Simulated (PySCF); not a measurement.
Gas-phase reaction: 2 CSe₂ + 2 SO₂ + 3 O₂ = 4 SeO₂ + 2 COS

Method: PySCF energies (xtb for GFN2) plus ideal-gas RRHO corrections (1 bar). † marks an energy on the PBE0/def2-TZVP geometry and frequencies; other levels use their own. MP2 and CCSD(T) freeze the core. 6-31G* has spherical d functions here. Open shells (unrestricted): O₂ (multiplicity 3); the rest are closed-shell singlets. GFN2 has no spin-polarisation term. B3LYP is the form with VWN-RPA correlation. Se: all electrons, no relativistic terms. MP2 isn't extrapolated to the basis-set limit; its ΔH°(298 K) is -645.2 kJ in def2-SVP and -701.0 kJ in def2-TZVPP. CCSD(T) isn't extrapolated to the basis-set limit; its ΔH°(298 K) is -566.3 kJ in def2-SVP and -608.9 kJ in def2-TZVPP. The harmonic model lacks anharmonicity and excited electronic states, which grow with temperature; levels with a mode under 35 cm⁻¹ are left out. Warning, large T1 diagnostic: COS, SO₂, SeO₂ (CCSD(T)/def2-SVP†, CCSD(T)/def2-TZVPP†).

| level | ΔE electronic, kJ | ΔH°(298 K), kJ | ΔS°(298 K), J/K | ΔG°(800 K), kJ |
|---|---|---|---|---|
| B3LYP/6-31G* | -498 | -495 | -123 | -396 |
| B3LYP/def2-TZVP† | -539 | -536 | -124 | -435 |
| BLYP/def2-TZVP† | -613 | -609 | -124 | -508 |
| CCSD(T)/def2-SVP† | -570 | -566 | -124 | -466 |
| CCSD(T)/def2-TZVPP† | -613 | -609 | -124 | -508 |
| GFN2-xTB | -1342 | -1340 | -130 | -1236 |
| HF/def2-TZVP† | -178 | -175 | -124 | -74 |
| MP2/def2-TZVPP† | -705 | -701 | -124 | -600 |
| PBE/def2-TZVP† | -604 | -600 | -124 | -499 |
| PBE0/def2-SVP† | -514 | -511 | -124 | -410 |
| PBE0/def2-TZVP | -498 | -495 | -124 | -394 |
ΔH° is lowest at GFN2-xTB and highest at HF/def2-TZVP†. No reference value is set beside these.
